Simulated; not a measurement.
**Energy from pressure between two volumes: CdS (R3m, 2 atoms in the cell)**

```yaml
crystal:
  lattice:
    - [0.00000, 2.89545, 2.89545]
    - [2.89545, 0.00000, 2.89545]
    - [2.89545, 2.89545, 0.00000]
  atoms:
    - { symbol: Cd, position: [0.00498, 0.00498, 0.00498] }
    - { symbol: S, position: [0.25000, 0.25000, 0.25000] }
```

Computed with PBE (plane waves, PAW).

Settings: basis.ecutwfc = 1010 eV; kpoints.mp_grid.grid = 7 7 7; hamiltonian.xc = pbe; hamiltonian.pseudopotentials = {kind: paw} (the program's default PAW files); scf.occupations.method = fermi_dirac; scf.occupations.width = 0.02 eV. This cutoff ends a ladder whose last two steps agree within 1 meV/atom.

The second cell is the first with its lattice scaled by 0.98, at the same fractional positions.

The starting cell has typed, rounded lattice constants, without a prior relaxation at this level. Its lattice was rescaled by up to half a per cent. One atom was moved a little off its site on purpose. The program's pressure includes its estimate of the finite-basis (Pulay) stress.

| cell | volume (Å³/atom) | pressure (GPa) | F less the first cell's (meV/atom) |
|---|---|---|---|
| first | 24.2744 | 4.42 | 0.00 |
| second | 22.8469 | 9.45 | ? |

Estimate the energy of the second cell from the pressures, and the bulk modulus between the two volumes.

With P = −dF/dV, the trapezoid gives ΔF ≈ −(P₁ + P₂)/2 · ΔV = −(6.935 GPa) · (-1.4275 Å³) = 61.79 meV/atom (1 eV/Å³ = 160.22 GPa). The modulus at fixed fractional positions is B = −ΔP/Δln V = 83 GPa, a mean over the interval; zero pressure lies outside it, so this is not the modulus at equilibrium. P(V) is curved, so the trapezoid lies high by about |ΔV|³·B·(1 + B′)/(12·V̄²) = 1.13 meV/atom for an assumed B′ = 4, which leaves 60.66 meV/atom. The runs gave 60.63 meV/atom, a miss of 0.03 meV/atom. Cases were kept where this miss is small, so the page shows the method and is no test of it.

Left out of this page: 15 runs of the series outside the window shown, repeating another row's setting, or not comparable.

Keys are those of the program.
